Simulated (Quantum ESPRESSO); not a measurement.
A short convergence ladder for LiCl (I4mm, 2 atoms in the cell)

```
LiCl
1.0
    0.00000     2.57771     2.57771
    2.57771     0.00000     2.57771
    2.57771     2.57771     0.00000
Li Cl
1 1
Direct
  0.00970   0.00970   0.99030
  0.50000   0.50000   0.50000
```

Base method: PBEsol, SSSP 1.1.2 efficiency (PBE) pseudopotentials (plane waves; Quantum ESPRESSO).

Base settings: ecutwfc = 40 Ry; ecutrho = 320 Ry; occupations = smearing; smearing = fermi-dirac; degauss = 0.0036749 Ry; input_dft = pbesol; potentials = {Li: li_pbe_v1.4.uspp.F.UPF, Cl: cl_pbe_v1.4.uspp.F.UPF}; K_POINTS = automatic 8 8 8 0 0 0; conv_thr = 1e-09 Ry.

**The width of Fermi-Dirac smearing**

The mesh stays at the base's, so the ladder's end is converged at best in this setting alone.

Only quantities that move along the ladder and can be compared are tabulated.

```csv
degauss,free energy less the last step's (meV/atom),pressure (GPa),gap on the mesh (eV)
0.073499 Ry,-50.77,-0.75,6.047
0.036749 Ry,-0.43,-1.63,6.023
0.0147 Ry,0.00,-1.64,6.022
0.0073499 Ry,0.00,-1.64,6.022
0.00147 Ry,0.00,-1.64,6.022
```

Widest degauss that holds the free energy within 1 meV/atom of the last step, with all finer ones: 0.036749 Ry; the step before is off by 51 meV/atom.

Widest degauss that holds the gap on the mesh within 0.01 eV of the last step, with all finer ones: 0.036749 Ry; the step before is off by 0.024 eV.

Widest degauss that holds the pressure within 0.05 GPa of the last step, with all finer ones: 0.036749 Ry; the step before is off by 0.89 GPa.

On the base run: the starting cell has typed, rounded lattice constants, without a prior relaxation at this level. Its lattice was rescaled by up to half a per cent. One atom was moved a little off its site on purpose.
